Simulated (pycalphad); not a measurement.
**Phase fractions of Ta-59.1Ti (at.%)**

Source of the numbers: pycalphad with the COST 507 light-alloy database (1999); pressure 1 atm. The data set is of 1999 and partly superseded. Phase fractions are per mole of atoms. Kinetics are ignored, which matters at the lower temperatures.

```csv
T (K),LIQUID,BCC_A2,HCP_A3
2450,1.000,-,-
2300,0.371,0.629,-
950,-,1.000,-
800,-,0.581,0.419
650,-,0.468,0.532
500,-,0.428,0.572
```

BCC_A2 is bcc; HCP_A3 is hcp.
